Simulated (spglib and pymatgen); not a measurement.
**Ta₂Al in P4₂/mnm**

```cif
data_Al10Ta20
_chemical_formula_sum 'Ta20 Al10'
_space_group_name_H-M_alt 'P42/mnm'
_space_group_IT_number 136
_space_group_name_Hall '-P 4n 2n'
_cell_length_a 9.90460
_cell_length_b 9.90460
_cell_length_c 5.19545
_cell_angle_alpha 90.000
_cell_angle_beta 90.000
_cell_angle_gamma 90.000
loop_
_atom_site_label
_atom_site_type_symbol
_atom_site_symmetry_multiplicity
_atom_site_Wyckoff_symbol
_atom_site_fract_x
_atom_site_fract_y
_atom_site_fract_z
_atom_site_occupancy
Ta1 Ta 4 f 0.39798 0.39798 0.00000 1
Ta2 Ta 8 i 0.12923 0.46421 0.00000 1
Ta3 Ta 8 j 0.81855 0.81855 0.25177 1
Al1 Al 2 a 0.00000 0.00000 0.00000 1
Al2 Al 8 i 0.06639 0.73764 0.00000 1
```

Problem. Decompose the zone-centre vibrations into irreducible representations and say which are IR or Raman active.

Solution. Point group 4/mmm, 30 atoms in the primitive cell, 90 modes. Γ = 7A1g + 6A2g + 6B1g + 7B2g + 8Eg + 3A1u + 6A2u + 6B1u + 3B2u + 15Eu. Acoustic: A2u + Eu. IR active: 5A2u + 14Eu. Raman active: 7A1g + 6B1g + 7B2g + 8Eg. Silent: 6A2g + 3A1u + 6B1u + 3B2u. (Labels as in phonopy's character tables, standard setting.)

Structure: Materials Project mp-1193531, relaxed with DFT. By spglib and pymatgen, symprec 0.01 Å.
